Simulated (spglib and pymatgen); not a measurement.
**K₂RbTbV₂O₈ in P-3m1**

Space group P-3m1 (No. 164); a = b = 6.0463 Å, c = 7.8129 Å, α = β = 90.00°, γ = 120.00°

| atom | site | symmetry | x | y | z |
|---|---|---|---|---|---|
| K | 2d | 3m. | 0.3333 | 0.6667 | 0.1978 |
| Rb | 1b | -3m. | 0.0000 | 0.0000 | 0.5000 |
| Tb | 1a | -3m. | 0.0000 | 0.0000 | 0.0000 |
| V | 2d | 3m. | 0.6667 | 0.3333 | 0.2511 |
| O | 6i | .m. | 0.3501 | 0.1750 | 0.1728 |
| O | 2d | 3m. | 0.6667 | 0.3333 | 0.4667 |

**Question.** Do the factor-group analysis of the Γ-point phonons.

**Answer.** Point group -3m, 14 atoms in the primitive cell, 42 modes. Γ = 5A1g + A2g + 6Eg + A1u + 7A2u + 8Eu. Acoustic: A2u + Eu. IR active: 6A2u + 7Eu. Raman active: 5A1g + 6Eg. Silent: A2g + A1u. (Labels as in phonopy's character tables, standard setting.)…

**Question.** Can this crystal be polar, piezoelectric or chiral, and how many independent tensor components has it?

**Answer.** 
| Property | Result |
|---|---|
| Point group | -3m |
| Centre of inversion | yes |
| Chiral (Sohncke) group | no |
| Spontaneous polarisation | forbidden |
| Dielectric tensor | 2 independent; non-zero ε11, ε22, ε33 |
| Piezoelectric tensor | all zero |
| Elastic tensor | 6 independent; non-zero C11, C12, C13, C14, C22, C23, C24, C33, C44, C55, C56, C66 |

(Cartesian frame: a along x, b in the xy plane; Voigt indices.)

Coordinates from mp-19428 of the Materials Project (computed, not measured). Analysis: spglib and pymatgen, 0.01 Å.
